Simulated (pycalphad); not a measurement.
# Effect of Zn content in Al-Zn

Computed with pycalphad from the COST 507 light-alloy database (1999), at 1 atm. The data set is of 1999 and partly superseded. Amounts are mole fractions of atoms. Diffusion is slow at the low end, where real alloys seldom reach equilibrium.

```csv
alloy,liquidus (K),first solid,solidus (K),phases at 450 K
Al-5.169Zn (wt.%),925,fcc,913,fcc 1.00
Al-10.03Zn (wt.%),?,fcc,?,fcc 1.00
Al-18.95Zn (wt.%),901,fcc,859,"fcc 0.96, hcp (Zn) 0.04"
Al-26.93Zn (wt.%),886,fcc,826,"fcc 0.91, hcp (Zn) 0.09"
Al-34.1Zn (wt.%),872,fcc,797,"fcc 0.86, hcp (Zn) 0.14"
```

Task: Complete the blanks.

Result: 
- Al-10.03Zn (wt.%), liquidus (K): 917
- Al-10.03Zn (wt.%), solidus (K): 894
